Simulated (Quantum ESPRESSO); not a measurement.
## Input and output of a self-consistent single point for a sheet of PtSe2 (3 atoms in the cell) (Quantum ESPRESSO)

Method of the run: PBE, SSSP 1.1.2 efficiency (PBE) pseudopotentials (plane waves; Quantum ESPRESSO 7.5).

This input was run:

```fortran
&control
  calculation = 'scf'
  outdir = './tmp/'
  pseudo_dir = './'
  tprnfor = .true.
  tstress = .true.
/
&system
  ibrav = 0
  nat = 3
  ntyp = 2
  ecutwfc = 40
  ecutrho = 320
  occupations = 'smearing'
  smearing = 'marzari-vanderbilt'
  degauss = 0.019992
/
&electrons
  conv_thr = 1.0e-11
  mixing_beta = 0.2
/
ATOMIC_SPECIES
Pt   195.0840  pt_pbe_v1.4.uspp.F.UPF
Se    78.9710  Se_pbe_v1.uspp.F.UPF
CELL_PARAMETERS angstrom
   3.6676690000     0.0000000000     0.0000000000
  -1.8338350000     3.1762950000     0.0000000000
   0.0000000000     0.0000000000    16.9820380000
ATOMIC_POSITIONS crystal
Pt   -0.0133380000    0.0147540000    0.5032270000
Se    0.3616450000    0.6770770000    0.5840020000
Se    0.6516930000    0.3081680000    0.4127710000
K_POINTS automatic
8 8 1  0 0 0
```

Output, abridged:

```
     G-vector sticks info
     --------------------
     sticks:   dense  smooth     PW     G-vecs:    dense   smooth      PW
     Sum        1069     517    163               129123    45477    7409

     bravais-lattice index     =            0
     lattice parameter (alat)  =       6.9309  a.u.
     unit-cell volume          =    1335.0495 (a.u.)^3
     number of atoms/cell      =            3
     number of atomic types    =            2
     number of electrons       =        28.00
     number of Kohn-Sham states=           18
     kinetic-energy cutoff     =      40.0000  Ry
     charge density cutoff     =     320.0000  Ry
     scf convergence threshold =      1.0E-11
     mixing beta               =       0.2000
     number of iterations used =            8  plain     mixing
     Exchange-correlation= SLA  PW   PBE  PBE
                           (   1   4   3   4   0   0   0)

     crystal axes: (cart. coord. in units of alat)
               a(1) = (   1.000000   0.000000   0.000000 )
               a(2) = (  -0.500000   0.866026   0.000000 )
               a(3) = (   0.000000   0.000000   4.630199 )

     reciprocal axes: (cart. coord. in units 2 pi/alat)
               b(1) = (  1.000000  0.577350 -0.000000 )
               b(2) = (  0.000000  1.154700  0.000000 )
               b(3) = (  0.000000 -0.000000  0.215973 )

     ./pt_pbe_v1.4.uspp.F.UPF
     Pseudo is Ultrasoft + core correction, Zval = 16.0
     Using radial grid of  985 points,  6 beta functions with:
     Q(r) pseudized with  8 coefficients,  rinner =    1.300   1.300   1.300
                                                       1.300   1.300

     ./Se_pbe_v1.uspp.F.UPF
     Pseudo is Ultrasoft + core correction, Zval =  6.0
     Using radial grid of  877 points,  6 beta functions with:
     Q(r) pseudized with  8 coefficients,  rinner =    1.300   1.300   1.300
                                                       1.300   1.300

     atomic species   valence    mass     pseudopotential
     Pt               16.00   195.08400     Pt( 1.00)
     Se                6.00    78.97100     Se( 1.00)

     No symmetry found

   Cartesian axes

     site n.     atom                  positions (alat units)
         1        Pt     tau(   1) = (  -0.0207150   0.0127773   2.3300412  )
         2        Se     tau(   2) = (   0.0231064   0.5863660   2.7040456  )
         3        Se     tau(   3) = (   0.4976090   0.2668814   1.9112119  )

     number of k points=    34  Marzari-Vanderbilt smearing, width (Ry)=  0.0200
                       cart. coord. in units 2pi/alat
        k(    1) = (   0.0000000   0.0000000   0.0000000), wk =   0.0312500
        k(    2) = (   0.0000000   0.1443375   0.0000000), wk =   0.0625000
        k(    3) = (   0.0000000   0.2886751   0.0000000), wk =   0.0625000
   [... 31 lines left out ...]

     Dense  grid:   129123 G-vectors     FFT dimensions: (  40,  40, 192)

     Smooth grid:    45477 G-vectors     FFT dimensions: (  27,  27, 135)

     Initial potential from superposition of free atoms

     starting charge      27.4998, renormalised to      28.0000

     negative rho (up, down):  1.872E-01 0.000E+00

     Self-consistent Calculation

     iteration #  1     ecut=    40.00 Ry     beta= 0.20
     Davidson diagonalization with overlap
     ethr =  1.00E-02,  avg # of iterations =  4.9

     negative rho (up, down):  1.818E-01 0.000E+00

     WARNING: integrated charge=    28.00033871, expected=    28.00000000

     total energy              =    -297.70887634 Ry
     estimated scf accuracy    <       2.01080302 Ry

     iteration #  2     ecut=    40.00 Ry     beta= 0.20
     Davidson diagonalization with overlap
     ethr =  7.18E-03,  avg # of iterations =  1.9
     Minimization algorithm failed to find Fermi energy: reverting to bisection
     Possible cause: smearing is larger than the electronic band-gap.

     negative rho (up, down):  1.804E-01 0.000E+00

     WARNING: integrated charge=    28.00027448, expected=    28.00000000

     total energy              =    -297.95712435 Ry
     estimated scf accuracy    <       0.15720170 Ry

     iteration #  3     ecut=    40.00 Ry     beta= 0.20
     Davidson diagonalization with overlap
     ethr =  5.61E-04,  avg # of iterations =  1.8

     negative rho (up, down):  1.794E-01 0.000E+00

     WARNING: integrated charge=    28.00153794, expected=    28.00000000

     total energy              =    -297.95941876 Ry
     estimated scf accuracy    <       0.09796840 Ry

   [... 11 blocks of this kind left out ...]

     iteration # 15     ecut=    40.00 Ry     beta= 0.20
     Davidson diagonalization with overlap
     ethr =  4.94E-12,  avg # of iterations =  2.0
     Minimization algorithm failed to find Fermi energy: reverting to bisection
     Possible cause: smearing is larger than the electronic band-gap.

     negative rho (up, down):  1.757E-01 0.000E+00

     total energy              =    -297.96061165 Ry
     estimated scf accuracy    <          1.0E-10 Ry

     iteration # 16     ecut=    40.00 Ry     beta= 0.20
     Davidson diagonalization with overlap
     ethr =  3.62E-13,  avg # of iterations =  3.1
     Minimization algorithm failed to find Fermi energy: reverting to bisection
     Possible cause: smearing is larger than the electronic band-gap.

     negative rho (up, down):  1.757E-01 0.000E+00

     End of self-consistent calculation

          k = 0.0000 0.0000 0.0000 (  5639 PWs)   bands (ev):

   -53.4367 -53.3899 -53.3212 -14.5147 -13.1413  -5.8960  -5.4232  -5.2307
    -3.5114  -3.4835  -2.4240  -1.5909  -0.5083  -0.3382   1.7305   2.0139
     3.5199   4.5128

          k = 0.0000 0.1443 0.0000 (  5638 PWs)   bands (ev):

   -53.4366 -53.3908 -53.3225 -14.3620 -13.1075  -5.7358  -5.4239  -5.2628
    -3.7725  -3.4732  -2.6904  -1.4473  -0.6966  -0.4763   0.9401   1.8184
     4.0117   4.7143

   [... 32 blocks of this kind left out ...]

     the Fermi energy is    -0.2339 ev

!    total energy              =    -297.96061188 Ry
     estimated scf accuracy    <          5.6E-12 Ry
     smearing contrib. (-TS)   =       0.00154903 Ry
     internal energy E=F+TS    =    -297.96216091 Ry

     The total energy is F=E-TS. E is the sum of the following terms:
     one-electron contribution =    -832.99701539 Ry
     hartree contribution      =     420.83210653 Ry
     xc contribution           =    -116.15142611 Ry
     ewald contribution        =     230.35417406 Ry

     convergence has been achieved in  16 iterations

     negative rho (up, down):  1.757E-01 0.000E+00

     Forces acting on atoms (cartesian axes, Ry/au):

     atom    1 type  1   force =     0.06307718   -0.02254491   -0.04475476
     atom    2 type  2   force =    -0.04614864   -0.00148955   -0.00982980
     atom    3 type  2   force =    -0.01692854    0.02403446    0.05458456

     Total force =     0.112081     Total SCF correction =     0.000006

     negative rho (up, down):  1.757E-01 0.000E+00
          total   stress  (Ry/bohr**3)                   (kbar)     P=       -8.98
   0.00000738   0.00003585  -0.00005269            1.09        5.27       -7.75
   0.00003585  -0.00004630  -0.00005509            5.27       -6.81       -8.10
  -0.00005269  -0.00005509  -0.00014425           -7.75       -8.10      -21.22

   JOB DONE.
```

The run converged in 16 iterations.

The starting cell was generated: these elements placed on a structure prototype, without a prior relaxation; it need not be a known phase or ordering of this composition. Its atoms were displaced at random. Spin polarisation is off. Forces in this geometry exceed 1 eV/Å.

Cost on one core of a shared machine: roughly 3 min.
